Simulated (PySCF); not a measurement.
Delta-SCF ions had no search for a lower state. Excitations are Tamm–Dancoff values on a coarser integration grid. The basis has no diffuse functions, so Rydberg states are missing or too high.

**H5BSi2, SMILES `[SiH](B)=[SiH2]` (charge 0, multiplicity 1)**

Computed with PBE-D3(BJ)/def2-TZVP run with PySCF.

| Quantity | Result |
|---|---|
| HOMO | -5.62 eV |
| dipole moment | 1.45 D |
| HOMO–LUMO gap | 1.93 eV |
| LUMO | -3.69 eV |
| S1 excitation (TDA) | 3.63 eV |
| S1 oscillator strength | 0.401 |
| brightest of the four lowest singlets (TDA) | 3.63 eV |
| T1 excitation (TDA) | 1.31 eV |
| S1–T1 gap (TDA) | 2.31 eV |
| vertical ionisation energy (Delta-SCF) | 8.24 eV |
| total energy | -606.4339 Ha |
| cost | very roughly 50 core-seconds |

```xyz
8

B     -1.6948    -0.3333     0.4801
Si    -0.3022     0.7102    -0.3740
Si     1.7100    -0.1086    -0.2199
H     -2.8480    -0.0016     0.4769
H     -1.3588    -1.3486     1.0270
H     -0.4236     1.9987    -1.1194
H      1.9491    -1.3904     0.5028
H      2.9682     0.4738    -0.7735
```
